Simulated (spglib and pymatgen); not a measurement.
Simulated powder pattern, Co Kα, λ = 1.79026 Å (kinematic, ideal powder, no thermal factors, no anomalous dispersion; the 14 strongest lines at most, above 1 %, up to 2θ = 90°):

| 2θ (°) | I/Imax (%) |
|---|---|
| 21.44 | 36 |
| 28.41 | 100 |
| 35.87 | 13 |
| 38.43 | 69 |
| 40.62 | 21 |
| 46.38 | 15 |
| 55.29 | 13 |
| 57.15 | 56 |
| 58.79 | 15 |
| 66.56 | 13 |
| 72.45 | 17 |
| 75.29 | 11 |
| 82.33 | 10 |
| 86.52 | 14 |

### Question
Which structure gives this pattern?
A. SrVO3, Pm-3m (No. 221), a = b = c = 3.9009 Å, α = β = γ = 90.00°
B. EuTiO3, Pm-3m (No. 221), a = b = c = 3.9039 Å, α = β = γ = 90.00°
C. EuVO4, I4₁/amd, origin choice 1 (No. 141), a = b = 7.2949 Å, c = 6.4019 Å, α = β = γ = 90.00°

### Answer
C, EuVO4, I4₁/amd, origin choice 1 (No. 141), a = b = 7.2949 Å, c = 6.4019 Å, α = β = γ = 90.00°

Other candidates: SrVO3, DFT-relaxed, Materials Project mp-18717; EuTiO3, DFT-relaxed, Materials Project mp-22246.

Coordinates from mp-22796 of the Materials Project (computed, not measured). Analysis: spglib and pymatgen, 0.01 Å.
